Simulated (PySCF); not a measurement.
Gas-phase reaction: InF3 + Cl ⇌ InCl + 3 F

Method: PySCF energies (xtb for GFN2) plus ideal-gas RRHO corrections (1 bar). † marks an energy on the PBE0/def2-TZVP geometry and frequencies; other levels use their own. MP2 freezes the core. Open shells (unrestricted): Cl (multiplicity 2), F (multiplicity 2); the rest are closed-shell singlets. GFN2 has no spin-polarisation term. Spin-orbit splitting is ignored; it lowers the true energy and changes the entropy of Cl, F. In: scalar-relativistic def2 core potential, no spin-orbit coupling. MP2 isn't extrapolated to the basis-set limit.

GFN2-xTB gives ΔH°(298 K) = 653 kJ.

Q: What do ωB97X-V/def2-TZVP†, HF/def2-TZVP†, MP2/def2-TZVPP† give?

A: ωB97X-V/def2-TZVP†: 775 kJ; HF/def2-TZVP†: 438 kJ; MP2/def2-TZVPP†: 806 kJ. For scale, ΔH°(298 K) is 653 kJ at this level, 761 kJ at ωB97M-V/def2-TZVP†, and runs from 438 to 955 kJ over the 18 levels computed († marks an energy on the PBE0/def2-TZVP geometry).
